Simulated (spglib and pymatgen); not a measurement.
Space group P-6 (No. 174); a = b = 9.324 Å, c = 3.630 Å, α = β = 90.00°, γ = 120.00°

```json
[
 {"atom": "Sm", "site": "1e", "symmetry": "-6..", "x": "0.6667", "y": "0.3333", "z": "0.0000"},
 {"atom": "Sm", "site": "1d", "symmetry": "-6..", "x": "0.3333", "y": "0.6667", "z": "0.5000"},
 {"atom": "Mn", "site": "3k", "symmetry": "m..", "x": "0.4255", "y": "0.0475", "z": "0.5000"},
 {"atom": "Mn", "site": "3k", "symmetry": "m..", "x": "0.1543", "y": "0.2737", "z": "0.5000"},
 {"atom": "Mn", "site": "3j", "symmetry": "m..", "x": "0.0444", "y": "0.6097", "z": "0.0000"},
 {"atom": "Mn", "site": "3j", "symmetry": "m..", "x": "0.2219", "y": "0.1008", "z": "0.0000"},
 {"atom": "P", "site": "3j", "symmetry": "m..", "x": "0.1224", "y": "0.4041", "z": "0.0000"},
 {"atom": "P", "site": "1b", "symmetry": "-6..", "x": "0.0000", "y": "0.0000", "z": "0.5000"},
 {"atom": "P", "site": "3k", "symmetry": "m..", "x": "0.4067", "y": "0.2884", "z": "0.5000"}
]
```

**Question.** Which lines does a powder of this crystal give with Cu Kα radiation (λ = 1.54184 Å)?

**Answer.** Simulated powder pattern, Cu Kα, λ = 1.54184 Å (kinematic, ideal powder, no thermal factors, no anomalous dispersion; the 30 strongest lines at most, above 1 %, up to 2θ = 90°):

```
2θ (°)  d (Å)  I/Imax (%)                    hkl
------  -----  ----------  ---------------------
10.96   8.075         4.1             (1 0 -1 0)
19.04   4.662         5.1             (1 1 -2 0)
26.93   3.311          13             (1 0 -1 1)
29.26   3.052         9.8  (1 2 -3 0)+(2 1 -3 0)
33.19   2.699         7.3             (2 0 -2 1)
33.29   2.692          11             (3 0 -3 0)
38.54   2.336         100  (1 2 -3 1)+(2 1 -3 1)
38.62   2.331          12             (2 2 -4 0)
40.27   2.240          10  (3 1 -4 0)+(1 3 -4 0)
41.78   2.162         8.1             (3 0 -3 1)
44.90   2.019         8.6             (4 0 -4 0)
47.71   1.906          13  (1 3 -4 1)+(3 1 -4 1)
49.18   1.853         3.6  (2 3 -5 0)+(3 2 -5 0)
50.27   1.815          17                 (0002)
51.89   1.762          17  (4 1 -5 0)+(1 4 -5 0)
55.71   1.650          11  (2 3 -5 1)+(3 2 -5 1)
59.48   1.554         3.5             (3 3 -6 0)
61.63   1.505         3.7             (3 0 -3 2)
62.99   1.476         6.0             (5 0 -5 1)
65.14   1.432         5.1             (2 2 -4 2)
66.28   1.410         4.4  (3 1 -4 2)+(1 3 -4 2)
66.46   1.407         8.8  (4 2 -6 1)+(2 4 -6 1)
69.66   1.350         4.3             (4 0 -4 2)
69.84   1.347         4.9  (5 1 -6 1)+(1 5 -6 1)
73.20   1.293         4.1  (2 5 -7 0)+(5 2 -7 0)
75.14   1.264          11  (4 1 -5 2)+(1 4 -5 2)
76.39   1.247         5.2  (4 3 -7 1)+(3 4 -7 1)
81.55   1.180         2.7             (3 3 -6 2)
82.76   1.166         5.1  (1 6 -7 1)+(6 1 -7 1)
86.53   1.125         8.8  (1 2 -3 3)+(2 1 -3 3)
```

Coordinates from mp-1005829 of the Materials Project (computed, not measured). Worked out with spglib and pymatgen to 0.01 Å.
